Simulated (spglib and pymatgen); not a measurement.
Simulated powder pattern, Cu Kα, λ = 1.54184 Å (kinematic, ideal powder, no thermal factors, no anomalous dispersion; the 14 strongest lines at most, above 1 %, up to 2θ = 90°):

| 2θ (°) | I/Imax (%) |
|---|---|
| 15.58 | 12 |
| 22.68 | 7.1 |
| 31.88 | 18 |
| 33.82 | 100 |
| 35.29 | 37 |
| 40.44 | 12 |
| 42.36 | 7.9 |
| 46.32 | 14 |
| 46.86 | 9.8 |
| 52.39 | 7.4 |
| 59.54 | 16 |
| 63.58 | 10 |
| 67.06 | 13 |
| 77.75 | 9.3 |

Q: To which candidate does the pattern belong?
A) NdInPt4, F-43m (No. 216), a = b = c = 7.6607 Å, α = β = γ = 90.00°
B) NdInAu, P-62m (No. 189), a = b = 7.8113 Å, c = 4.1516 Å, α = β = 90.00°, γ = 120.00°
C) Nd2InAu2, P4/mbm (No. 127), a = b = 8.0428 Å, c = 3.9205 Å, α = β = γ = 90.00°
D) NdZnIn, P6₃/mmc (No. 194), a = b = 4.6956 Å, c = 7.6849 Å, α = β = 90.00°, γ = 120.00°

A: C, Nd2InAu2, P4/mbm (No. 127), a = b = 8.0428 Å, c = 3.9205 Å, α = β = γ = 90.00°

Other candidates: NdInPt4, DFT-relaxed, Materials Project mp-1071890; NdZnIn, DFT-relaxed, Materials Project mp-1018822; NdInAu, DFT-relaxed, Materials Project mp-621362.

Coordinates from mp-1205853 of the Materials Project (computed, not measured). Worked out with spglib and pymatgen to 0.01 Å.
